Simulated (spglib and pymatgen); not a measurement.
Ag in P6₃/mmc

```cif
data_Ag4
_chemical_formula_sum 'Ag4'
_space_group_name_H-M_alt 'P63/mmc'
_space_group_IT_number 194
_space_group_name_Hall '-P 6c 2c'
_cell_length_a 2.91113
_cell_length_b 2.91113
_cell_length_c 9.46371
_cell_angle_alpha 90.000
_cell_angle_beta 90.000
_cell_angle_gamma 120.000
loop_
_atom_site_label
_atom_site_type_symbol
_atom_site_symmetry_multiplicity
_atom_site_Wyckoff_symbol
_atom_site_fract_x
_atom_site_fract_y
_atom_site_fract_z
_atom_site_occupancy
Ag1 Ag 2 a 0.00000 0.00000 0.00000 1
Ag2 Ag 2 c 0.33333 0.66667 0.25000 1
```

Problem. Decompose the zone-centre vibrations into irreducible representations and say which are IR or Raman active.

Solution. Point group 6/mmm, 4 atoms in the primitive cell, 12 modes. Γ = B1g + E2g + 2A2u + B2u + 2E1u + E2u. Acoustic: A2u + E1u. IR active: A2u + E1u. Raman active: E2g. Silent: B1g + B2u + E2u. (Labels as in phonopy's character tables, standard setting.)

The structure is the DFT-relaxed one (GGA, GGA+U or r2SCAN) of Materials Project entry mp-8566. By spglib and pymatgen, symprec 0.01 Å.
